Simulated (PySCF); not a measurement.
Gas-phase reaction: 2 CH3I + 2 C2H3 (vinyl) ⇌ I2 + 3 C2H4

Computed with PySCF (xtb for GFN2) and rigid-rotor harmonic-oscillator thermochemistry at 1 bar. † marks an energy on the PBE0/def2-TZVP geometry and frequencies; other levels use their own. Open shells (unrestricted): C2H3 (vinyl) (multiplicity 2); the rest are closed-shell singlets. GFN2 has no spin-polarisation term. I: scalar-relativistic def2 core potential, no spin-orbit coupling.

| level | ΔH°(298 K), kJ |
|---|---|
| BLYP/def2-TZVP† | ? |
| GFN2-xTB | -492 |
| M06-2X/def2-TZVP† | ? |
| PBE/def2-SVP | -383 |
| PBE/def2-TZVP† | -380 |
| PBE0/def2-SVP† | ? |
| LDA/def2-TZVP† | -411 |

Problem. Fill in the missing entries.

Solution. 
- BLYP/def2-TZVP†, ΔH°(298 K), kJ: -390
- M06-2X/def2-TZVP†, ΔH°(298 K), kJ: -391
- PBE0/def2-SVP†, ΔH°(298 K), kJ: -375
